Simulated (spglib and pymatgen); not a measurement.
This cell was written in a non-standard basis with a shifted origin.

```
Li3YSb2
1.0
    2.26574    -3.92438    -7.18739
    2.26574     3.92438     0.00000
    0.00000     0.00000     7.18739
Li Sb Y
3 2 1
Direct
  0.16125   0.57582   0.60969
  0.49458   0.24249   0.24505
  0.82792   0.90915   0.42737
  0.49458   0.24249   0.84329
  0.16125   0.57582   0.01145
  0.82792   0.90915   0.92737
```

Task: Reduce this cell to its standard setting and name the space group.

Result: Trigonal, point group -3m, Pearson symbol hP6; the primitive cell holds 6 atoms. Sites, in one of the equivalent choices of origin:

Space group P-3m1 (No. 164); a = b = 4.531 Å, c = 7.187 Å, α = β = 90.00°, γ = 120.00°

```csv
atom,site,symmetry,x,y,z
Li,2d,3m.,0.6667,0.3333,0.3490
Li,1b,-3m.,0.0000,0.0000,0.5000
Y,1a,-3m.,0.0000,0.0000,0.0000
Sb,2d,3m.,0.3333,0.6667,0.2493
```

Structure: Materials Project mp-1206280, relaxed with DFT. By spglib and pymatgen, symprec 0.01 Å.
